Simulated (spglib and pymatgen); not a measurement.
Space group Pbam (No. 55); a = 8.064 Å, b = 18.262 Å, c = 3.649 Å, α = 90.00°, β = 90.00°, γ = 90.00°

| atom | site | symmetry | x | y | z |
|---|---|---|---|---|---|
| Tb | 2a | ..2/m | 0.0000 | 0.0000 | 0.0000 |
| Tb | 4g | ..m | 0.2432 | 0.2197 | 0.0000 |
| Tb | 4g | ..m | 0.1175 | 0.4172 | 0.0000 |
| In | 4h | ..m | 0.2902 | 0.0690 | 0.5000 |
| In | 4h | ..m | 0.4238 | 0.3499 | 0.5000 |
| Pd | 4h | ..m | 0.0273 | 0.3046 | 0.5000 |

### Question
Decompose the zone-centre vibrations into irreducible representations and say which are IR or Raman active.

### Answer
Point group mmm, 22 atoms in the primitive cell, 66 modes. Γ = 10Ag + 10B1g + 5B2g + 5B3g + 6Au + 6B1u + 12B2u + 12B3u. Acoustic: B1u + B2u + B3u. IR active: 5B1u + 11B2u + 11B3u. Raman active: 10Ag + 10B1g + 5B2g + 5B3g. Silent: 6Au. (Labels as in phonopy's character tables, standard setting.)

Structure: Materials Project mp-1192980, relaxed with DFT. (spglib and pymatgen; tolerance 0.01 Å.)
